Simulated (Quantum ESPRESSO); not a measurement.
# Quadrupole interaction in AlTlO₂ (changed cell)

```yaml
crystal:
  lattice:
    - [0.00000, 4.02251, 4.08315]
    - [4.02251, 0.00000, 4.08315]
    - [4.02251, 4.02251, 0.00000]
  atoms:
    - { symbol: Al, position: [0.25000, 0.25000, 0.25000] }
    - { symbol: Al, position: [0.00000, 0.00000, 0.00000] }
    - { symbol: Tl, position: [0.75000, 0.75000, 0.75000] }
    - { symbol: Tl, position: [0.50000, 0.50000, 0.50000] }
    - { symbol: O, position: [0.12500, 0.12500, 0.12500] }
    - { symbol: O, position: [0.62500, 0.12500, 0.12500] }
    - { symbol: O, position: [0.12500, 0.12500, 0.62500] }
    - { symbol: O, position: [0.12500, 0.62500, 0.12500] }
```
The cell was made here from a computed Materials Project entry: strained by +1 % along the cube axis and by -0.5 % across it, atoms relaxed (PBE without dispersion, pw.x of a modified build of Quantum ESPRESSO, symmetry kept). The parent is AlTlO2 in Fd-3m; whether this form has been observed was not checked. Stability against distortions was not tested.

Principal values are ordered |Vxx| ≤ |Vyy| ≤ |Vzz|, η = (Vxx − Vyy)/Vzz, and C_Q = eQVzz/h is given by its size. Cores are frozen. Against all-electron runs on small test molecules, this scheme's |Vzz| missed by −2 to +6 % on O. Tl had no test against all-electron runs. Spin–orbit coupling is left out, a limit on Tl.

Quadrupole moments taken as inputs (sizes, barn, from the tables of PySCF and pymatgen): ²⁷Al 0.1466, ¹⁷O 0.0256.

Problem. What do the calculations give at each independent site (field gradients by a PBE PAW density (pw.x of Quantum ESPRESSO, JTH datasets) with the all-electron reconstruction of Petrilli and co-workers, 22.5 Ha, k-mesh 5×5×5 through Γ)?

Solution. 
```
site                  site symmetry  Vzz (10²¹ V/m²)   η_Q        ∣C_Q∣ (MHz)
--------------------  -------------  ---------------  ----  -----------------
Al (atoms 1, 2)                -4m2        under 0.2     –  under 0.69 (²⁷Al)
Tl (atoms 3, 4)                -4m2             0.63  0.00                  –
O (atoms 5, 6, 7, 8)            2/m             2.12  0.18         1.31 (¹⁷O)
```
